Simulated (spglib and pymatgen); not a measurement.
**Nd₂Fe₂Si₂C in C2/m**

```cif
data_C2Fe4Nd4Si4
_chemical_formula_sum 'Nd4 Fe4 Si4 C2'
_space_group_name_H-M_alt 'C2/m'
_space_group_IT_number 12
_space_group_name_Hall '-C 2y'
_cell_length_a 10.81386
_cell_length_b 3.99894
_cell_length_c 6.97109
_cell_angle_alpha 90.000
_cell_angle_beta 128.604
_cell_angle_gamma 90.000
loop_
_atom_site_label
_atom_site_type_symbol
_atom_site_symmetry_multiplicity
_atom_site_Wyckoff_symbol
_atom_site_fract_x
_atom_site_fract_y
_atom_site_fract_z
_atom_site_occupancy
Nd1 Nd 4 i 0.05839 0.00000 0.79923 1
Fe1 Fe 4 i 0.30438 0.00000 0.41224 1
Si1 Si 4 i 0.17677 0.50000 0.23932 1
C1 C 2 d 0.00000 0.50000 0.50000 1
```

Do the factor-group analysis of the Γ-point phonons.

Point group 2/m, 7 atoms in the primitive cell, 21 modes. Γ = 6Ag + 3Bg + 4Au + 8Bu. Acoustic: Au + 2Bu. IR active: 3Au + 6Bu. Raman active: 6Ag + 3Bg. Silent: none. (Labels as in phonopy's character tables, standard setting.)

Coordinates from mp-6638 of the Materials Project (computed, not measured). Analysis: spglib and pymatgen, 0.01 Å.
